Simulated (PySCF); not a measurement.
Si(Cl)2(Br)(Me) (CH₃BrCl₂Si), SMILES C[Si](Cl)(Cl)Br. The structure is a stationary point at PBE-D3(BJ)/def2-SVP.

Computed equilibrium geometry at PBE-D3(BJ)/def2-SVP (PySCF confirms it by a frequency run) as bond lengths and angles, and its point group:
point group Cs.
Atoms: C1 Si2 Cl3 Cl4 Br5 H6 H7 H8. Bonds (Å): C1–Si2 1.862, C1–H6 1.108, C1–H7 1.108, C1–H8 1.108, Si2–Cl3 2.071, Si2–Cl4 2.071, Si2–Br5 2.231. Angles (°): Si2–C1–H6 109.9, Si2–C1–H7 109.9, Si2–C1–H8 109.8, H6–C1–H7 109.0, H6–C1–H8 109.1, H7–C1–H8 109.1, C1–Si2–Cl3 110.3, C1–Si2–Cl4 110.3, C1–Si2–Br5 110.4, Cl3–Si2–Cl4 108.2, Cl3–Si2–Br5 108.7, Cl4–Si2–Br5 108.7.
